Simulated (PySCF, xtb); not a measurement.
C2H4F, SMILES C([CH2])F, multiplicity 2.

Harmonic wavenumbers (cm⁻¹) from GFN2-xTB (xtb) at its own minimum, in rising order: 124, 400, 417, 871, 894, 1064, 1144, 1163, 1299, 1359, 1407, 2781, 2830, 3160, 3216.

**Question.** What does PySCF 2.14.0 with PBE-D3(BJ)/def2-TZVP give at its own minimum? (Estimate from the structure and the level; the computed values follow.)

**Answer.** 134, 398, 514, 796, 935, 1048, 1099, 1195, 1337, 1402, 1422, 2877, 2969, 3094, 3202. Paired by order, the mean absolute difference is 49 cm⁻¹ and the zero-point energies are 31.6 and 32.1 kcal/mol.
